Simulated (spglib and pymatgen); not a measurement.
The cell below is in an arbitrary setting: basis, origin, orientation and order of atoms are not standard.

```
Ti5Ga3
1.0
  -14.48663     1.10784     0.04780
    7.68385     5.48263    -6.41955
   -7.43198    -1.89638    -0.36570
Ga Ti
6 10
Cartesian
-12.59260   1.07221  -2.32264
 -3.80057   4.66734  -5.35364
-16.31936  -0.06952  -1.28304
  0.97451   4.30217  -5.36940
 -1.62253   1.66002  -3.38614
 -5.34929   0.51829  -2.34654
 -7.41949   2.07484  -3.18779
-13.75908  -0.41330  -0.36080
 -7.62653  -0.70580  -1.49095
-10.31536   2.29629  -3.17824
-13.53248   2.71880  -4.27754
-18.89604  -0.02046  -0.34385
 -8.75068   3.81352  -5.53242
-10.52241  -0.48434  -1.48139
 -4.18281   2.00380  -4.30839
 -1.50736   3.25960  -5.55632
```

What is the symmetry of this crystal? Give space group, standard cell and sites.

Tetragonal, point group 4/mmm, Pearson symbol tI32; the primitive cell holds 16 atoms. Sites, in one of the equivalent choices of origin:

Space group I4/mcm (No. 140); a = 10.274 Å, b = 10.274 Å, c = 4.976 Å, α = 90.00°, β = 90.00°, γ = 90.00°

```tsv
atom	site	symmetry	x	y	z
Ti	16k	m..	0.2228	0.0774	0.0000
Ti	4b	-42m	0.0000	0.5000	0.2500
Ga	8h	m.2m	0.1648	0.3352	0.0000
Ga	4a	422	0.0000	0.0000	0.2500
```

The structure is the DFT-relaxed one (GGA, GGA+U or r2SCAN) of Materials Project entry mp-1188153. (spglib and pymatgen; tolerance 0.01 Å.)
